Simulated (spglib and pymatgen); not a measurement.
## Ho₅In₃ in P6₃/mcm

Space group P6₃/mcm (No. 193); a = 8.982 Å, b = 8.982 Å, c = 6.522 Å, α = 90.00°, β = 90.00°, γ = 120.00°

| atom | site | symmetry | x | y | z |
|---|---|---|---|---|---|
| Ho | 4d | 3.2 | 0.3333 | 0.6667 | 0.0000 |
| Ho | 6g | m2m | 0.2367 | 0.2367 | 0.2500 |
| In | 6g | m2m | 0.5980 | 0.5980 | 0.2500 |

Generate every atomic position in the conventional cell.

16 atoms, in fractional coordinates:

```json
[
 {"atom": "Ho", "x": "0.3333", "y": "0.6667", "z": "0.0000"},
 {"atom": "Ho", "x": "0.3333", "y": "0.6667", "z": "0.5000"},
 {"atom": "Ho", "x": "0.6667", "y": "0.3333", "z": "0.0000"},
 {"atom": "Ho", "x": "0.6667", "y": "0.3333", "z": "0.5000"},
 {"atom": "Ho", "x": "0.0000", "y": "0.2367", "z": "0.7500"},
 {"atom": "Ho", "x": "0.0000", "y": "0.7633", "z": "0.2500"},
 {"atom": "Ho", "x": "0.2367", "y": "0.0000", "z": "0.7500"},
 {"atom": "Ho", "x": "0.2367", "y": "0.2367", "z": "0.2500"},
 {"atom": "Ho", "x": "0.7633", "y": "0.0000", "z": "0.2500"},
 {"atom": "Ho", "x": "0.7633", "y": "0.7633", "z": "0.7500"},
 {"atom": "In", "x": "0.0000", "y": "0.4020", "z": "0.2500"},
 {"atom": "In", "x": "0.0000", "y": "0.5980", "z": "0.7500"},
 {"atom": "In", "x": "0.4020", "y": "0.0000", "z": "0.2500"},
 {"atom": "In", "x": "0.4020", "y": "0.4020", "z": "0.7500"},
 {"atom": "In", "x": "0.5980", "y": "0.0000", "z": "0.7500"},
 {"atom": "In", "x": "0.5980", "y": "0.5980", "z": "0.2500"}
]
```

The structure is the DFT-relaxed one (GGA, GGA+U or r2SCAN) of Materials Project entry mp-1188417. By spglib and pymatgen, symprec 0.01 Å.
